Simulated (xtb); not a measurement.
Br$_{3}$Si (SMILES Br[Si](Br)Br), doublet, geometry from GFN2-xTB; xtb 6.7.1 with GFN1-xTB.

Here is a job for xtb.
```
$ xtb mol.xyz --gfn 1 --uhf 1 --opt --json

# file mol.xyz
4

Br     1.96687581    -0.71240256    -0.08688286
Si    -0.00858318    -0.01614062     0.70816416
Br    -1.60018890    -1.34245608    -0.14447715
Br    -0.36325364     2.06131489    -0.05190566
```

Q: Write the output that xtb gives for this input, abridged.

A: 
```
   ID    Z sym.   atoms
    1   35 Br     1, 3, 4
    2   14 Si     2

           -------------------------------------------------
          |                Calculation Setup                |
           -------------------------------------------------

           -------------------------------------------------
          |                 G F N 1 - x T B                 |
           -------------------------------------------------

          ...................................................
          :                      SETUP                      :
          :.................................................:
          :  # basis functions                  40          :
          :  # atomic orbitals                  36          :
          :  # shells                           12          :
          :  # electrons                        25          :
          :  # halogen bonds                     0          :
          :  max. iterations                   250          :
          :  Hamiltonian                  GFN1-xTB          :
          :  restarted?                      false          :
          :  GBSA solvation                  false          :
          :  PC potential                    false          :
          :  electronic temp.          300.0000000     K    :
          :  accuracy                    1.0000000          :
          :  -> integral cutoff          0.2500000E+02      :
          :  -> integral neglect         0.1000000E-07      :
          :  -> SCF convergence          0.1000000E-05 Eh   :
          :  -> wf. convergence          0.2000000E-04 e    :
          :  Broyden damping             0.4000000          :
          :  net charge                          0          :
          :  unpaired electrons                  1          :
          ...................................................

 iter      E             dE          RMSdq      gap      omega  full diag
   1    -13.5947501 -0.135948E+02  0.635E+00    3.84       0.0  T
   2    -13.5999244 -0.517435E-02  0.403E+00    3.59       1.0  T
   3    -13.6077440 -0.781958E-02  0.261E+00    3.82       1.0  T
   4    -13.6359664 -0.282224E-01  0.246E-01    3.72       1.0  T
   5    -13.6358494  0.116992E-03  0.168E-01    3.74       1.0  T
   6    -13.6360313 -0.181865E-03  0.252E-02    3.73       2.0  T
   7    -13.6360351 -0.382901E-05  0.626E-03    3.73       8.0  T
   8    -13.6360354 -0.223387E-06  0.206E-04    3.73     243.3  T
   9    -13.6360354 -0.271083E-09  0.291E-06    3.73   17180.3  T
  10    -13.6360354 -0.104805E-12  0.261E-07    3.73  100000.0  T

   *** convergence criteria satisfied after 10 iterations ***

         :::::::::::::::::::::::::::::::::::::::::::::::::::::
         ::                     SUMMARY                     ::
         :::::::::::::::::::::::::::::::::::::::::::::::::::::
         :: total energy             -13.592214112498 Eh    ::
         :: gradient norm              0.020567886773 Eh/a0 ::
         :: HOMO-LUMO gap              3.729963423722 eV    ::
         ::.................................................::
         :: SCC energy               -13.636035362628 Eh    ::
         :: -> electrostatic           0.006212322795 Eh    ::
         :: repulsion energy           0.046305020980 Eh    ::
         :: dispersion energy         -0.002483770850 Eh    ::
         :: halogen bond corr.         0.000000000000 Eh    ::
         :: add. restraining           0.000000000000 Eh    ::
         :: total charge               0.000000000000 e     ::
         :::::::::::::::::::::::::::::::::::::::::::::::::::::

      -----------------------------------------------------------
     |                   =====================                   |
     |                        A N C O P T                        |
     |                   =====================                   |
     |               Approximate Normal Coordinate               |
     |                Rational Function Optimizer                |
      -----------------------------------------------------------
      -----------------------------------------------------------
     |                   =====================                   |
     |                        A N C O P T                        |
     |                   =====================                   |
     |               Approximate Normal Coordinate               |
     |                Rational Function Optimizer                |
      -----------------------------------------------------------

          ...................................................
          :                      SETUP                      :
          :.................................................:
          :   optimization level            normal          :
          :   max. optcycles                   200          :
          :   ANC micro-cycles                  20          :
          :   degrees of freedom                 6          :
          :.................................................:
          :   RF solver                   davidson          :
          :   write xtbopt.log                true          :
          :   linear?                        false          :
          :   energy convergence         0.5000000E-05 Eh   :
          :   grad. convergence          0.1000000E-02 Eh/α :
          :   maxmium RF displ.          1.0000000          :
          :   Hlow (freq-cutoff)         0.1000000E-01      :
          :   Hmax (freq-cutoff)         5.0000000          :
          :   S6 in model hess.         20.0000000          :
          ...................................................

generating ANC from exact Hessian ...
Using Lindh-Hessian (1995)
 Shifting diagonal of input Hessian by    9.4883650523906512E-003
 Lowest  eigenvalues of input Hessian
    0.000000    0.000000    0.000000    0.000000    0.000000    0.000000
    0.010000    0.010000    0.010289    0.103579    0.166129    0.166129
 Highest eigenvalues
[...]
 * total energy  :   -13.5922141 Eh     change        0.2842171E-13 Eh
 * total energy  :   -13.5909367 Eh     change        0.1277372E-02 Eh
 * total energy  :   -13.5936998 Eh     change       -0.2763098E-02 Eh
 * total energy  :   -13.5937320 Eh     change       -0.3211309E-04 Eh
 * total energy  :   -13.5937164 Eh     change        0.1557036E-04 Eh
 * total energy  :   -13.5937368 Eh     change       -0.2044933E-04 Eh
 * total energy  :   -13.5937386 Eh     change       -0.1737384E-05 Eh
   *** GEOMETRY OPTIMIZATION CONVERGED AFTER 7 ITERATIONS ***
[...]
          :  max. iterations                   250          :
          :  Hamiltonian                  GFN1-xTB          :
          :  restarted?                      false          :
          :  GBSA solvation                  false          :
          :  PC potential                    false          :
          :  electronic temp.          300.0000000     K    :
          :  accuracy                    1.0000000          :
          :  -> integral cutoff          0.2500000E+02      :
          :  -> integral neglect         0.1000000E-07      :
          :  -> SCF convergence          0.1000000E-05 Eh   :
          :  -> wf. convergence          0.2000000E-04 e    :
          :  Broyden damping             0.4000000          :
          :  net charge                          0          :
          :  unpaired electrons                  1          :
          ...................................................

 iter      E             dE          RMSdq      gap      omega  full diag
   1    -13.6302549 -0.136303E+02  0.168E-07    3.44       0.0  T
   2    -13.6302549  0.266454E-13  0.859E-08    3.44  100000.0  T
   3    -13.6302549 -0.142109E-13  0.828E-08    3.44  100000.0  T

   *** convergence criteria satisfied after 3 iterations ***

         :::::::::::::::::::::::::::::::::::::::::::::::::::::
         ::                     SUMMARY                     ::
         :::::::::::::::::::::::::::::::::::::::::::::::::::::
         :: total energy             -13.593738567300 Eh    ::
         :: gradient norm              0.000452684299 Eh/a0 ::
         :: HOMO-LUMO gap              3.444871956177 eV    ::
         ::.................................................::
         :: SCC energy               -13.630254938186 Eh    ::
         :: -> electrostatic           0.006791774402 Eh    ::
         :: repulsion energy           0.038985466798 Eh    ::
         :: dispersion energy         -0.002469095912 Eh    ::
         :: halogen bond corr.         0.000000000000 Eh    ::
         :: add. restraining           0.000000000000 Eh    ::
         :: total charge              -0.000000000000 e     ::
         :::::::::::::::::::::::::::::::::::::::::::::::::::::

           -------------------------------------------------
          |                Property Printout                |
           -------------------------------------------------

    * Orbital Energies and Occupations

         #    Occupation            Energy/Eh            Energy/eV
      -------------------------------------------------------------
         1        2.0000           -0.6948884             -18.9089
         2        2.0000           -0.6926556             -18.8481
         3        2.0000           -0.6926556             -18.8481
         4        2.0000           -0.5515211             -15.0077
         5        2.0000           -0.4601475             -12.5212
         6        2.0000           -0.4601475             -12.5212
         7        2.0000           -0.4453286             -12.1180
         8        2.0000           -0.4416746             -12.0186
         9        2.0000           -0.4416746             -12.0186
        10        2.0000           -0.4278280             -11.6418
        11        2.0000           -0.4278280             -11.6418
        12        2.0000           -0.4211252             -11.4594
        13        1.0000           -0.3208516              -8.7308 (HOMO)
        14                         -0.1942549              -5.2859 (LUMO)
        15                         -0.1858474              -5.0572
        16                         -0.1858474              -5.0572
        17                         -0.1060488              -2.8857
        18                         -0.1060488              -2.8857
        19                         -0.0938070              -2.5526
        20                         -0.0837455              -2.2788
        21                         -0.0837455              -2.2788
        22                         -0.0717084              -1.9513
        23                         -0.0717084              -1.9513
        24                         -0.0716167              -1.9488
       ...                                ...                  ...
        36                          0.8995454              24.4779
      -------------------------------------------------------------
                  HL-Gap            0.1265967 Eh            3.4449 eV
             Fermi-level           -0.3142708 Eh           -8.5517 eV

  Mulliken/CM5 charges         n(s)   n(p)   n(d)
     1Br   -0.10117 -0.04806   1.922  5.163  0.017
     2Si    0.30351  0.14419   1.403  1.429  0.864
     3Br   -0.10117 -0.04806   1.922  5.163  0.017
     4Br   -0.10117 -0.04806   1.922  5.163  0.017

Wiberg/Mayer (AO) data.
largest (>0.10) Wiberg bond orders for each atom

 ---------------------------------------------------------------------------
     #   Z sym  total        # sym  WBO       # sym  WBO       # sym  WBO
 ---------------------------------------------------------------------------
     1  35 Br   1.473 --     2 Si   1.357
     2  14 Si   4.071 --     3 Br   1.357     1 Br   1.357     4 Br   1.357
     3  35 Br   1.473 --     2 Si   1.357
     4  35 Br   1.473 --     2 Si   1.357
 ---------------------------------------------------------------------------

Topologies differ in total number of bonds
Writing topology from bond orders to xtbtopo.mol

 dipole moment from electron density (au)
     X       Y       Z
  -0.0079  -0.0149   0.6518  total (Debye):    1.657

optimized geometry written to: xtbopt.xyz

           -------------------------------------------------
          | TOTAL ENERGY              -13.593738567300 Eh   |
          | GRADIENT NORM               0.000452684299 Eh/α |
          | HOMO-LUMO GAP               3.444871956177 eV   |
           -------------------------------------------------

normal termination of xtb
```
